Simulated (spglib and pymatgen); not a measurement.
LiV₃(OF₃)₂ in P2₁/c

Space group P2₁/c (No. 14); a = 5.6102 Å, b = 4.6898 Å, c = 10.5047 Å, α = γ = 90.00°, β = 96.87°

| atom | site | symmetry | x | y | z |
|---|---|---|---|---|---|
| Li | 2a | -1 | 0.0000 | 0.0000 | 0.0000 |
| V | 2d | -1 | 0.5000 | 0.0000 | 0.5000 |
| V | 4e | 1 | 0.7309 | 0.0166 | 0.2473 |
| O | 4e | 1 | 0.5180 | 0.3144 | 0.1717 |
| F | 4e | 1 | 0.2783 | 0.3040 | 0.4240 |
| F | 4e | 1 | 0.2256 | 0.7040 | 0.0752 |
| F | 4e | 1 | 0.0193 | 0.2136 | 0.1814 |

Q: Generate every atomic position in the conventional cell.

A: 24 atoms, in fractional coordinates:

| atom | x | y | z |
|---|---|---|---|
| Li | 0.0000 | 0.0000 | 0.0000 |
| Li | 0.0000 | 0.5000 | 0.5000 |
| V | 0.5000 | 0.0000 | 0.5000 |
| V | 0.5000 | 0.5000 | 0.0000 |
| V | 0.2691 | 0.5166 | 0.2527 |
| V | 0.2691 | 0.9834 | 0.7527 |
| V | 0.7309 | 0.0166 | 0.2473 |
| V | 0.7309 | 0.4834 | 0.7473 |
| O | 0.4820 | 0.6856 | 0.8283 |
| O | 0.4820 | 0.8144 | 0.3283 |
| O | 0.5180 | 0.1856 | 0.6717 |
| O | 0.5180 | 0.3144 | 0.1717 |
| F | 0.2783 | 0.1960 | 0.9240 |
| F | 0.2783 | 0.3040 | 0.4240 |
| F | 0.7217 | 0.6960 | 0.5760 |
| F | 0.7217 | 0.8040 | 0.0760 |
| F | 0.2256 | 0.7040 | 0.0752 |
| F | 0.2256 | 0.7960 | 0.5752 |
| F | 0.7744 | 0.2040 | 0.4248 |
| F | 0.7744 | 0.2960 | 0.9248 |
| F | 0.0193 | 0.2136 | 0.1814 |
| F | 0.0193 | 0.2864 | 0.6814 |
| F | 0.9807 | 0.7136 | 0.3186 |
| F | 0.9807 | 0.7864 | 0.8186 |

The structure is the DFT-relaxed one (GGA, GGA+U or r2SCAN) of Materials Project entry mp-867665. Worked out with spglib and pymatgen to 0.01 Å.
